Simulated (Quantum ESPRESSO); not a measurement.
An isovalent swap in Sr₂MgH₆: field gradients

Host, cell and atoms relaxed with PBE and no dispersion term (field gradients by the PAW reconstruction of the field gradient on a scalar-relativistic PBE ground state (a modified build of Quantum ESPRESSO, JTH datasets), 30 Ha, k-mesh 5×5×5 through Γ):

```tsv
site	site symmetry	Vzz (a.u.)	η_Q	∣C_Q∣ (MHz)
Sr (atoms 1, 2)	3m	-0.355	0.00	25.4 (⁸⁷Sr)
Mg (atom 3)	-3m	0.103	0.00	4.80 (²⁵Mg)
H (atoms 4, 5, 6, 7, 8, 9)	m	0.030	0.04	0.020 (²H)
```

Its cell: a = b = 5.494 Å, c = 4.200 Å, α = β = 90.00°, γ = 120.00°.

Changed cell (atom 1 is the new one; 30 Ha, k-mesh 5×5×6 through Γ):

```
CELL_PARAMETERS angstrom
      5.62293     0.00000     0.00000
     -2.81147     4.86960     0.00000
      0.00000     0.00000     4.39540
ATOMIC_POSITIONS crystal
  Ba 0.66667 0.33333 0.26872
  Sr 0.33333 0.66667 0.74707
  Mg 0.00000 0.00000 0.99563
  H  0.82714 0.65427 0.76805
  H  0.17596 0.35192 0.22815
  H  0.34573 0.17286 0.76805
  H  0.64808 0.82404 0.22815
  H  0.82714 0.17286 0.76805
  H  0.17596 0.82404 0.22815
```
The cell was made here from a computed Materials Project entry: one of 2 Sr replaced by Ba, cell and atoms relaxed (PBE without dispersion, pw.x of Quantum ESPRESSO, symmetry kept). The parent is Sr2MgH6 in P-3m1; whether this form has been observed was not checked. The swapped cell is a model, not a known phase. Stability against distortions was not tested.

Quadrupole moments taken as inputs (sizes, barn, from the tables of PySCF and pymatgen): ⁸⁷Sr 0.305, ²⁵Mg 0.199, ²H 0.00286, ¹³⁷Ba 0.245.

Convention: |Vzz| is the largest principal value, η_Q = (Vxx − Vyy)/Vzz, |C_Q| = |eQVzz/h|. Cores are frozen. Against all-electron runs on small test molecules, this scheme's |Vzz| missed by −3 to +1 % on H. Ba, Sr, Mg had no test against all-electron runs. Spin–orbit coupling is left out, a limit on Ba.

**Question.** What do the sites of the changed cell show?

**Answer.** 
| site | distance to atom 1 (Å) | Vzz (a.u.) | η_Q | ∣C_Q∣ (MHz) |
|---|---|---|---|---|
| Ba (atom 1) | – | -0.580 | 0.00 | 33.4 |
| Sr (atom 2) | 3.87 | -0.238 | 0.00 | 17.0 |
| Mg (atom 3) | 3.46 | 0.097 | 0.00 | 4.54 |
| H1 (atoms 4, 6, 8) | 2.69 | 0.032 | 0.02 | 0.021 |
| H2 (atoms 5, 7, 9) | 2.82 | 0.022 | 0.28 | 0.015 |
The swap repeats in every cell, so this is an ordered compound and not a dilute impurity.
